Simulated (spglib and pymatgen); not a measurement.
This cell was written in a non-standard basis with a shifted origin.

```
Mn2MoP12
1.0
   15.06996    -5.42684     0.71178
    3.56392     0.86904     9.80525
    7.88941    -4.75159     5.16423
Mn Mo P
4 2 24
Direct
  0.82349   0.18907   0.06285
  0.08069   0.16867   0.91805
  0.46229   0.55027   0.65485
  0.44189   0.80747   0.32605
  0.14699   0.87377   0.35065
  0.75719   0.48397   0.63025
  0.85649   0.12907   0.56085
  0.78319   0.74337   0.59975
  0.03089   0.88127   0.87605
  0.43069   0.85047   0.09885
  0.53059   0.19137   0.47265
  0.50189   0.77447   0.77005
  0.40229   0.58327   0.21085
  0.47349   0.50727   0.88205
  0.12369   0.15747   0.08165
  0.15449   0.75767   0.04245
  0.74969   0.60007   0.93845
  0.80579   0.17657   0.30255
  0.45439   0.82517   0.50535
  0.44979   0.53257   0.47555
  0.37359   0.16637   0.50825
  0.04769   0.22867   0.42005
  0.87329   0.47647   0.10485
  0.78049   0.20027   0.89925
  0.88759   0.84777   0.89095
  0.43959   0.10037   0.15465
  0.09839   0.18117   0.67835
  0.46459   0.25737   0.82625
  0.01659   0.50997   0.08995
  0.12099   0.61437   0.38115
```

### Question
Determine the space group and list the independent atoms.

### Answer
Monoclinic, point group 2/m, Pearson symbol mS60; the primitive cell holds 30 atoms. Sites, in one of the equivalent choices of origin:

Space group C2/c (No. 15); a = 15.960 Å, b = 5.713 Å, c = 10.559 Å, α = γ = 90.00°, β = 115.95°

```json
[
 {"atom": "Mn", "site": "8f", "symmetry": "1", "x": "0.1806", "y": "0.1908", "z": "0.5460"},
 {"atom": "Mo", "site": "4e", "symmetry": "2", "x": "0.0000", "y": "0.6949", "z": "0.2500"},
 {"atom": "P", "site": "8f", "symmetry": "1", "x": "0.2271", "y": "0.1773", "z": "0.0750"},
 {"atom": "P", "site": "8f", "symmetry": "1", "x": "0.0618", "y": "0.3594", "z": "0.1668"},
 {"atom": "P", "site": "8f", "symmetry": "1", "x": "0.3465", "y": "0.3251", "z": "0.2586"},
 {"atom": "P", "site": "8f", "symmetry": "1", "x": "0.0330", "y": "0.0455", "z": "0.4268"},
 {"atom": "P", "site": "8f", "symmetry": "1", "x": "0.1167", "y": "0.4478", "z": "0.0049"},
 {"atom": "P", "site": "8f", "symmetry": "1", "x": "0.1780", "y": "0.1757", "z": "0.3365"}
]
```

The structure is the DFT-relaxed one (GGA, GGA+U or r2SCAN) of Materials Project entry mp-18302. Worked out with spglib and pymatgen to 0.01 Å.
